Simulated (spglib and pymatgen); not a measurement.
Simulated powder pattern, Fe Kα, λ = 1.93735 Å (kinematic, ideal powder, no thermal factors, no anomalous dispersion; the 14 strongest lines at most, above 1 %, up to 2θ = 90°):

```csv
2θ (°),I/Imax (%)
16.23,33
22.86,24
31.67,55
32.79,17
34.15,23
35.67,14
36.10,100
36.69,56
38.65,27
41.55,24
46.71,13
60.34,14
61.87,18
63.97,16
```

Task: Pick the candidate that matches the pattern.
(A) TmSeO3F, P2₁/c (No. 14), a = 6.5885 Å, b = 6.9255 Å, c = 7.1619 Å, α = γ = 90.00°, β = 98.32°
(B) HoSeO3F, P2₁/c (No. 14), a = 6.6399 Å, b = 6.9645 Å, c = 7.2406 Å, α = γ = 90.00°, β = 98.56°
(C) ErSeO3F, P2₁/c (No. 14), a = 6.6192 Å, b = 6.9473 Å, c = 7.2073 Å, α = γ = 90.00°, β = 98.50°
(D) YbSeO3F, P2₁/c (No. 14), a = 6.9015 Å, b = 6.9650 Å, c = 7.1400 Å, α = γ = 90.00°, β = 96.08°

Result: D, YbSeO3F, P2₁/c (No. 14), a = 6.9015 Å, b = 6.9650 Å, c = 7.1400 Å, α = γ = 90.00°, β = 96.08°

Other candidates: ErSeO3F, DFT-relaxed, Materials Project mp-556999; HoSeO3F, DFT-relaxed, Materials Project mp-558538; TmSeO3F, DFT-relaxed, Materials Project mp-557457.

Structure: Materials Project mp-553963, relaxed with DFT. (spglib and pymatgen; tolerance 0.01 Å.)
